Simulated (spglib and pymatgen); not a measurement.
**In(MoSe)$_{3}$ in P6₃/m**

Space group P6₃/m (No. 176); a = b = 9.2076 Å, c = 4.5134 Å, α = β = 90.00°, γ = 120.00°

| atom | site | symmetry | x | y | z |
|---|---|---|---|---|---|
| In | 2c | -6.. | 0.3333 | 0.6667 | 0.2500 |
| Mo | 6h | m.. | 0.0174 | 0.1746 | 0.2500 |
| Se | 6h | m.. | 0.3487 | 0.3144 | 0.2500 |

In the conventional cell, repeated periodically, the In atom at (0.3333, 0.6667, 0.2500) of the first cell is removed; no atom relaxes.

What space group results, and how do the sites split?

Hexagonal, point group -6 (order 6, from 12), Pearson symbol hP13. (No energy is implied.) Sites in one of the equivalent settings:

Space group P-6 (No. 174); a = 9.208 Å, b = 9.208 Å, c = 4.513 Å, α = 90.00°, β = 90.00°, γ = 120.00°

```tsv
atom	site	symmetry	x	y	z
In	1f	-6..	0.6667	0.3333	0.5000
Mo	3j	m..	0.0174	0.1746	0.0000
Mo	3k	m..	0.1746	0.1572	0.5000
Se	3j	m..	0.3487	0.3144	0.0000
Se	3k	m..	0.0343	0.3487	0.5000
```

Structure: Materials Project mp-20152, relaxed with DFT. Worked out with spglib and pymatgen to 0.01 Å.
